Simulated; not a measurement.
The crystal is ZrSeS (1T monolayer).

The cell holds 3 atoms: 1 Zr, 1 S and 1 Se. Its edges and angles: a = 3.707 Å, b = 3.707 Å, c = 29.300 Å, α = 90.0°, β = 90.0°, γ = 120.0°. Vacuum lies along c.

```
Zr S Se
1.0
     3.70746    0.00000    0.00000
    -1.85373    3.21075    0.00000
     0.00000    0.00000   29.30000
Zr S Se
1 1 1
Direct
  0.00000 0.00000 0.50417
  0.33333 0.66667 0.55186
  0.66667 0.33333 0.44814
```

The structure was relaxed with PBE-D3(BJ). The runs that relaxed it are not among those shown.

Gaps computed with an electronic-structure code without a self-energy: PBE 0.64 eV, PBE+SOC 0.53 eV and HSE06 1.34 eV.

**Question.** Estimate the G0W0@PBE gap with 6×6×1 mesh, 514 empty bands, screening to 75 eV, PAW set soft_1 files.

About 1.54 eV: on its mesh the run moves the gap from 0.64 eV by +0.90 eV. Among the scalar-relativistic levels given, HSE06 is nearest (−0.20 eV). Spin-orbit coupling is not in that value; its −0.11 eV at the PBE level would bring it to about 1.43 eV. Bands and cutoff are finite, so the gap is not at the basis limit. The miss can reach some tenths of an eV and take either sign; the mesh is an error of its own. The mesh in the plane is coarse for a sheet; gap and any exciton binding can still move on denser ones. The many-body steps are scalar-relativistic: spin-orbit coupling is not in them.

Measured cost of this study's runs, whether or not they are used above (ZrSeS, 3 atoms, k-mesh 6×6×1, cutoff 420 eV), all on 4 threads of Arm Neoverse N1, shared host:

| run | level | empty bands | screening cutoff | frequencies | wall time |
| --- | --- | --- | --- | --- | --- |
| SCF and bands | PBE | – | – | – | 8.3 s |
| G0W0 | PBE | 514 | 75 eV | contour deformation | 10 min |
| SCF and bands | HSE06 | – | – | – | 2.2 min |
| SCF and bands | PBE, spin-orbit | – | – | – | 25 s |

[Paths, hosts, dates, memory and timing lines, banners, echoed tables and standing remarks are left out of the program output.]

[Logs are printed without paths, hosts, clocks, repeated set-up lines and the standing remarks that a program may print on its own settings, such as how far it seeks lower states.]

[Runs of the session that timed out or met a known fault of the program may be left out.]

[Cells called generated may have been cut or substituted from an entry of the Crystallography Open Database or the Materials Project.]

[Hosts, paths, dates, database ids (printed as entryN), source tags and the programs' standing remarks are cut or masked in the printed files.]
